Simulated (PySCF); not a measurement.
Gas-phase reaction: 2 H₂S + C₄H₆ (butadiene) ⇌ 2 CH₃SH + C₂H₂ (acetylene)

Computed with PySCF and rigid-rotor harmonic-oscillator thermochemistry at 1 bar. † marks an energy on the PBE0/def2-TZVP geometry and frequencies; other levels use their own. MP2 and CCSD(T) freeze the core. All species are closed-shell singlets. MP2 isn't extrapolated to the basis-set limit. CCSD(T) isn't extrapolated to the basis-set limit.

```json
[
 {"level": "CCSD(T)/def2-TZVPP†", "ΔH°(298 K), kJ": "?"},
 {"level": "MP2/def2-TZVPP†", "ΔH°(298 K), kJ": "105"},
 {"level": "PBE/def2-SVP", "ΔH°(298 K), kJ": "?"},
 {"level": "PBE/def2-TZVP†", "ΔH°(298 K), kJ": "?"},
 {"level": "PBE0/def2-TZVP", "ΔH°(298 K), kJ": "?"},
 {"level": "r2SCAN/def2-TZVP†", "ΔH°(298 K), kJ": "125"},
 {"level": "LDA/def2-TZVP†", "ΔH°(298 K), kJ": "138"},
 {"level": "ωB97M-V/def2-TZVP†", "ΔH°(298 K), kJ": "111"},
 {"level": "ωB97X-V/def2-TZVP†", "ΔH°(298 K), kJ": "111"}
]
```

Q: What belongs in the gaps?

A: 
- CCSD(T)/def2-TZVPP†, ΔH°(298 K), kJ: 117
- PBE/def2-SVP, ΔH°(298 K), kJ: 142
- PBE/def2-TZVP†, ΔH°(298 K), kJ: 123
- PBE0/def2-TZVP, ΔH°(298 K), kJ: 121
